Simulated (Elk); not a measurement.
Input and output of a self-consistent single point for BeS (F-43m, 2 atoms in the cell) (Elk).

Level of theory: PBEsol, all-electron FP-LAPW, Elk's shipped species files, APW+lo basis with extra local orbitals (Elk).

```
BeS
1.0
    0.00000     2.43500     2.43500
    2.43500     0.00000     2.43500
    2.43500     2.43500     0.00000
Be S
1 1
Direct
  0.00000   0.00000   0.00000
  0.25000   0.25000   0.25000
```

Reference input (self-consistent single point, DFT, PBE, all-electron FP-LAPW, Elk's shipped species files, APW+lo basis with extra local orbitals): xctype = 20; rgkmax = 7.5; swidth = 0.000734986 Ha; ngridk = 12 12 12; gmaxvr = 14 1/bohr; nxlo = 2; lorbcnd = true; lmaxi = 2; maxscl = 100. This run's input differs from it in these lines:

```diff
@@ -4,3 +4,3 @@
 xctype
-  20
+  22
```

Log, with long lists cut:

```
│ Self-consistent loop started │
│ Loop number : 1 │
 total energy                :     -416.003931703
│ Loop number : 2 │
 total energy                :     -415.976245098
RMS change in Kohn-Sham potential (target) :    7.254074147     (  0.1000000000E-05)
Absolute change in total energy (target)   :   0.2768660511E-01 (  0.1000000000E-03)
│ Loop number : 3 │
 total energy                :     -414.622586064
RMS change in Kohn-Sham potential (target) :    3.641151479     (  0.1000000000E-05)
Absolute change in total energy (target)   :    1.360580686     (  0.1000000000E-03)
│ Loop number : 4 │
   [... lines left out ...]
Absolute change in total energy (target)   :   0.2547786266E-03 (  0.1000000000E-03)
│ Loop number : 13 │
 total energy                :     -413.362346293
RMS change in Kohn-Sham potential (target) :   0.4183795028E-05 (  0.1000000000E-05)
Absolute change in total energy (target)   :   0.1271500520E-03 (  0.1000000000E-03)
│ Loop number : 14 │
 total energy                :     -413.362342445
RMS change in Kohn-Sham potential (target) :   0.3741949639E-06 (  0.1000000000E-05)
Absolute change in total energy (target)   :   0.3563538030E-04 (  0.1000000000E-03)
Convergence targets achieved

│ Loop number : 15 │

Energies :
 Fermi                       :     0.168620467367
 total energy                :     -413.362341635

Density of states at Fermi energy :   0.1360298344E-06
 (states/Hartree/unit cell)

Estimated indirect band gap :   0.1080315503
 from k-point      1 to k-point     58
Estimated direct band gap   :   0.2042320337
 at k-point      2

Charges :
 core                        :    12.00000000
 valence                     :    8.000000000
 interstitial                :    2.663806570
 muffin-tins (core leakage)
  species :    1 (Be)
   atom    1                 :    2.777763712     (  0.1375315036E-02)
  species :    2 (S)
   atom    1                 :    14.55842972     (  0.9096497689E-04)
 total in muffin-tins        :    17.33619343
 total calculated charge     :    19.99446422
 total charge                :    20.00000000
 error                       :   0.5535784496E-02

│ Self-consistent loop stopped │
```

The run converged in 15 iterations. The count includes the last loop, which Elk runs after its targets are met. Against the reference run the gap on the mesh goes from 3.108 to 2.940 eV.

The starting cell has typed, rounded lattice constants, without a prior relaxation at this level. Values depend on the basis (sphere radii, cutoffs, local orbitals), which need not be converged.
